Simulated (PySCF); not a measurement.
Gas-phase reaction: 3 H2CSiH2 + 3 C4H6 (butadiene) = 3 Si + 5 C3H6 (propylene)

Computed with PySCF and rigid-rotor harmonic-oscillator thermochemistry at 1 bar. † marks an energy on the PBE0/def2-TZVP geometry and frequencies; other levels use their own. 6-31G* has spherical d functions here. Open shells (unrestricted): Si (multiplicity 3); the rest are closed-shell singlets. Spin-orbit splitting is ignored; it lowers the true energy and changes the entropy of Si. B3LYP is the form with VWN-RPA correlation. H2CSiH2: computed as isolated molecules; such fragments, hydroxides, amides, oligomers or adducts are transient or little studied in the gas.

```tsv
level	ΔH°(298 K), kJ
B3LYP/6-31G*	455
BLYP/def2-TZVP†	…
PBE/def2-TZVP†	…
ωB97M-V/def2-TZVP†	540
ωB97X-V/def2-TZVP†	537
```

Task: Fill in the missing entries.

Result: 
- BLYP/def2-TZVP†, ΔH°(298 K), kJ: 568
- PBE/def2-TZVP†, ΔH°(298 K), kJ: 564
